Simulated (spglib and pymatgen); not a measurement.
```yaml
crystal:
  lattice:
    - [5.41837, -2.86303, 0.00000]
    - [5.41837, 2.86303, 0.00000]
    - [0.00000, 0.00000, 5.74132]
  atoms:
    - { symbol: Ni, position: [0.11534, 0.11534, 0.00000] }
    - { symbol: Ni, position: [0.88466, 0.88466, 0.00000] }
    - { symbol: Ni, position: [0.38466, 0.38466, 0.50000] }
    - { symbol: Ni, position: [0.61534, 0.61534, 0.50000] }
    - { symbol: Ge, position: [0.84507, 0.15493, 0.34267] }
    - { symbol: Ge, position: [0.15493, 0.84507, 0.65733] }
    - { symbol: Ge, position: [0.65493, 0.34507, 0.84267] }
    - { symbol: Ge, position: [0.34507, 0.65493, 0.15733] }
    - { symbol: Ge, position: [0.00512, 0.49488, 0.25000] }
    - { symbol: Ge, position: [0.99488, 0.50512, 0.75000] }
    - { symbol: Ge, position: [0.49488, 0.00512, 0.75000] }
    - { symbol: Ge, position: [0.50512, 0.99488, 0.25000] }
```

Q: Give the reciprocal lattice vectors (with 2π) and the volume of the Brillouin zone.

A: rows in 1/Å:
```
 0.5798  -1.0973   0.0000
 0.5798   1.0973   0.0000
 0.0000   0.0000   1.0944
```

Zone volume 1.393 Å⁻³.

Q: How many irreducible k-points remain of a Γ-centred 8×8×6 mesh, with time reversal?

A: 84 of 384.

The structure is the DFT-relaxed one (GGA, GGA+U or r2SCAN) of Materials Project entry mp-29900. Worked out with spglib and pymatgen to 0.01 Å.
